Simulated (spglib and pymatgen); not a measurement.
Sr2PrO4 in Pbam

Space group Pbam (No. 55); a = 6.2815 Å, b = 10.3879 Å, c = 3.7347 Å, α = 90.00°, β = 90.00°, γ = 90.00°

```
atom  site  symmetry       x       y       z
----  ----  --------  ------  ------  ------
Sr      4h       ..m  0.0640  0.3230  0.5000
Pr      2a     ..2/m  0.0000  0.0000  0.0000
O       4g       ..m  0.3478  0.2942  0.0000
O       4h       ..m  0.2365  0.0439  0.5000
```

How many optical modes are there at Γ, of which symmetry, and which show in IR and Raman spectra?

Point group mmm, 14 atoms in the primitive cell, 42 modes. Γ = 6Ag + 6B1g + 3B2g + 3B3g + 4Au + 4B1u + 8B2u + 8B3u. Acoustic: B1u + B2u + B3u. IR active: 3B1u + 7B2u + 7B3u. Raman active: 6Ag + 6B1g + 3B2g + 3B3g. Silent: 4Au. (Labels as in phonopy's character tables, standard setting.)

Coordinates from mp-19975 of the Materials Project (computed, not measured). Analysis: spglib and pymatgen, 0.01 Å.
